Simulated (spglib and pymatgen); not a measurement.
Space group P-3m1 (No. 164); a = 3.9137 Å, b = 3.9137 Å, c = 25.3619 Å, α = 90.00°, β = 90.00°, γ = 120.00°

| atom | site | symmetry | x | y | z |
|---|---|---|---|---|---|
| Cd | 2c | 3m. | 0.0000 | 0.0000 | 0.2461 |
| In | 2d | 3m. | 0.6667 | 0.3333 | 0.3975 |
| Ga | 2d | 3m. | 0.3333 | 0.6667 | 0.1023 |
| S | 2d | 3m. | 0.3333 | 0.6667 | 0.4425 |
| S | 2d | 3m. | 0.6667 | 0.3333 | 0.3029 |
| S | 2d | 3m. | 0.6667 | 0.3333 | 0.0656 |
| S | 2d | 3m. | 0.3333 | 0.6667 | 0.1896 |

Question: List the spots of the zero-order Laue zone for the beam along [100].

Answer: one of each Friedel pair, out to 0.39 1/Å (kinematic intensities, thin crystal, no double diffraction; above 0.5 % of the strongest):

```
hkl     g (1/Å)   d (Å)  I (%)
------  -------  ------  -----
001       0.039  25.362    1.6
002       0.079  12.681    6.6
004       0.158   6.340    2.7
005       0.197   5.072    1.8
006       0.237   4.227    100
010       0.295   3.389     13
0 1 -1    0.298   3.360    1.9
0 1 -2    0.305   3.274     87
008       0.315   3.170    2.3
013       0.318   3.146    1.4
014       0.335   2.989    3.2
0 1 -4    0.335   2.989     85
009       0.355   2.818    0.7
016       0.378   2.644     13
0 1 -6    0.378   2.644    3.6
0 0 10    0.394   2.536    7.4
```

Structure: Materials Project mp-630773, relaxed with DFT. (spglib and pymatgen; tolerance 0.01 Å.)
